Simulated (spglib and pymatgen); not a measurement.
Total pair distribution g(r) of the ideal crystal, all pairs weighted alike, broadened by a Gaussian of σ = 0.08 Å:

(r (Å), g(r)): (2.6, 0.00); (2.7, 0.05); (2.8, 0.65); (2.9, 2.35); (3.0, 4.03); (3.1, 3.59); (3.2, 1.44); (3.3, 1.12); (3.4, 1.59); (3.5, 1.48); (3.6, 2.78); (3.7, 3.31); (3.8, 1.02); (3.9, 0.07); (4.0, 0.00); (4.1, 0.00); (4.2, 0.00); (4.3, 0.01); (4.4, 0.25); (4.5, 1.15); (4.6, 1.14); (4.7, 0.25); (4.8, 0.11); (4.9, 0.32); (5.0, 0.36); (5.1, 0.31); (5.2, 0.38); (5.3, 1.28); (5.4, 1.99); (5.5, 2.51); (5.6, 2.30); (5.7, 2.10); (5.8, 1.69); (5.9, 0.95); (6.0, 0.94)

### Question
Which structure gives this pair distribution?
(A) ScCl3, R-3, hexagonal axes (No. 148), a = b = 6.4087 Å, c = 18.2511 Å, α = β = 90.00°, γ = 120.00°
(B) ScI3, P6₃/mmc (No. 194), a = b = 10.8119 Å, c = 3.8134 Å, α = β = 90.00°, γ = 120.00°
(C) Sc5Pb3, P6₃/mcm (No. 193), a = b = 8.5216 Å, c = 6.1926 Å, α = β = 90.00°, γ = 120.00°
(D) Sc4C3, I-43d (No. 220), a = b = c = 7.2144 Å, α = β = γ = 90.00°

### Answer
C, Sc5Pb3, P6₃/mcm (No. 193), a = b = 8.5216 Å, c = 6.1926 Å, α = β = 90.00°, γ = 120.00°

Other candidates: ScI3, DFT-relaxed, Materials Project mp-1186991; Sc4C3, DFT-relaxed, Materials Project mp-15661; ScCl3, DFT-relaxed, Materials Project mp-23309.

Structure: Materials Project mp-510209, relaxed with DFT. Analysis: spglib and pymatgen, 0.01 Å.
